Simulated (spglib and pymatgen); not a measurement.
## K3ScCl6 in P2₁/c

Space group P2₁/c (No. 14); a = 12.8172 Å, b = 7.5772 Å, c = 12.2487 Å, α = γ = 90.00°, β = 109.02°

```csv
atom,site,symmetry,x,y,z
K,4e,1,0.3994,0.0058,0.1354
K,4e,1,0.1801,0.0733,0.3875
K,4e,1,0.1836,0.5618,0.2329
Sc,2a,-1,0.0000,0.0000,0.0000
Sc,2d,-1,0.5000,0.0000,0.5000
Cl,4e,1,0.1547,0.2026,0.1061
Cl,4e,1,0.3987,0.2805,0.4093
Cl,4e,1,0.6372,0.3201,0.1474
Cl,4e,1,0.0005,0.8660,0.1883
Cl,4e,1,0.8554,0.2138,0.0073
Cl,4e,1,0.6125,0.0140,0.3704
```

Q: Decompose the zone-centre vibrations into irreducible representations and say which are IR or Raman active.

A: Point group 2/m, 40 atoms in the primitive cell, 120 modes. Γ = 27Ag + 27Bg + 33Au + 33Bu. Acoustic: Au + 2Bu. IR active: 32Au + 31Bu. Raman active: 27Ag + 27Bg. Silent: none. (Labels as in phonopy's character tables, standard setting.)

Q: State what symmetry allows for the dielectric, piezoelectric and elastic tensors.

A: 
- Point group = 2/m
- Centre of inversion = yes
- Chiral (Sohncke) group = no
- Spontaneous polarisation = forbidden
- Dielectric tensor = 4 independent; non-zero ε11, ε22, ε33, ε13
- Piezoelectric tensor = all zero
- Elastic tensor = 13 independent; non-zero C11, C12, C13, C15, C22, C23, C25, C33, C35, C44, C46, C55, C66

(Cartesian frame: b along y, a along x; Voigt indices.)

Coordinates from mp-1196072 of the Materials Project (computed, not measured). By spglib and pymatgen, symprec 0.01 Å.
